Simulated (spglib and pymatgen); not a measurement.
# BaPdF4: a form to analyse

Consider the following.

```yaml
crystal:
  lattice:
    - [-3.10165, 3.10165, 5.44477]
    - [3.10165, -3.10165, 5.44477]
    - [3.10165, 3.10165, -5.44477]
  atoms:
    - { symbol: Ba, position: [0.75000, 0.75000, 0.00000] }
    - { symbol: Ba, position: [0.25000, 0.25000, 0.00000] }
    - { symbol: Pd, position: [0.00000, 0.50000, 0.50000] }
    - { symbol: Pd, position: [0.50000, 0.00000, 0.50000] }
    - { symbol: F, position: [0.46715, 0.96715, 0.17852] }
    - { symbol: F, position: [0.53285, 0.03285, 0.82148] }
    - { symbol: F, position: [0.96715, 0.78863, 0.50000] }
    - { symbol: F, position: [0.03285, 0.21137, 0.50000] }
    - { symbol: F, position: [0.78863, 0.28863, 0.82148] }
    - { symbol: F, position: [0.21137, 0.71137, 0.17852] }
    - { symbol: F, position: [0.28863, 0.46715, 0.50000] }
    - { symbol: F, position: [0.71137, 0.53285, 0.50000] }
```

### Question
Find the space group, the conventional cell and the occupied Wyckoff positions.

### Answer
Tetragonal, point group 4/mmm, Pearson symbol tI24; the primitive cell holds 12 atoms. Sites, in one of the equivalent choices of origin:

Space group I4/mcm (No. 140); a = 6.2033 Å, b = 6.2033 Å, c = 10.8895 Å, α = 90.00°, β = 90.00°, γ = 90.00°

```csv
atom,site,symmetry,x,y,z
Ba,4a,422,0.0000,0.0000,0.2500
Pd,4d,m.mm,0.0000,0.5000,0.0000
F,16l,..m,0.3393,0.1607,0.1279
```

Coordinates from mp-12623 of the Materials Project (computed, not measured). Worked out with spglib and pymatgen to 0.01 Å.
